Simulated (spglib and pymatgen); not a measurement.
```
CELL_PARAMETERS angstrom
      8.16701    -2.23563     0.00000
      8.16701     2.23563     0.00000
     -7.32290     0.00000     9.93032
ATOMIC_POSITIONS crystal
  Eu 0.26926 0.26926 0.67099
  Eu 0.73074 0.73074 0.32901
  Eu 0.39418 0.39418 0.04763
  Eu 0.60582 0.60582 0.95237
  Cd 0.04650 0.04650 0.31488
  Cd 0.95350 0.95350 0.68512
  Cd 0.40808 0.40808 0.34164
  Cd 0.59192 0.59192 0.65836
  As 0.08245 0.08245 0.12010
  As 0.91755 0.91755 0.87990
  As 0.16240 0.16240 0.81900
  As 0.83760 0.83760 0.18100
  As 0.37119 0.37119 0.52768
  As 0.62881 0.62881 0.47232
```

Question: Compute the reciprocal basis b1, b2, b3 (a_i·b_j = 2π δ_ij).

Answer: rows in 1/Å:
```
 0.3847  -1.4052   0.2837
 0.3847   1.4052   0.2837
 0.0000   0.0000   0.6327
```

Zone volume 0.6840 Å⁻³.

Question: How many irreducible k-points remain of a Γ-centred 8×8×4 mesh, with time reversal?

Answer: 78 of 256.

Structure: Materials Project mp-1104962, relaxed with DFT. (spglib and pymatgen; tolerance 0.01 Å.)
